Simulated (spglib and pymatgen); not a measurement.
Simulated powder pattern, Cu Kα1, λ = 1.54056 Å (kinematic, ideal powder, no thermal factors, no anomalous dispersion; the 14 strongest lines at most, above 1 %, up to 2θ = 90°):

| 2θ (°) | I/Imax (%) |
|---|---|
| 25.58 | 16 |
| 27.65 | 100 |
| 29.02 | 20 |
| 30.37 | 23 |
| 30.53 | 86 |
| 30.56 | 18 |
| 32.69 | 58 |
| 33.14 | 67 |
| 37.26 | 19 |
| 37.74 | 15 |
| 40.82 | 19 |
| 40.96 | 18 |
| 45.56 | 15 |
| 56.01 | 17 |

### Question
Which structure gives this pattern?
A. Hf2H2Pd, I4/mmm (No. 139), a = b = 3.2409 Å, c = 12.0618 Å, α = β = γ = 90.00°
B. Eu2H4Pd, Pnma (No. 62), a = 7.4763 Å, b = 5.4019 Å, c = 9.5258 Å, α = β = γ = 90.00°
C. Ba2H4Pd, Pnma (No. 62), a = 8.1433 Å, b = 5.8135 Å, c = 10.2849 Å, α = β = γ = 90.00°
D. Cs3H5Pd, P4/mbm (No. 127), a = b = 8.1812 Å, c = 6.2950 Å, α = β = γ = 90.00°

### Answer
B, Eu2H4Pd, Pnma (No. 62), a = 7.4763 Å, b = 5.4019 Å, c = 9.5258 Å, α = β = γ = 90.00°

Other candidates: Ba2H4Pd, DFT-relaxed, Materials Project mp-1193896; Cs3H5Pd, DFT-relaxed, Materials Project mp-643006; Hf2H2Pd, DFT-relaxed, Materials Project mp-1069811.

Coordinates from mp-643930 of the Materials Project (computed, not measured). Worked out with spglib and pymatgen to 0.01 Å.
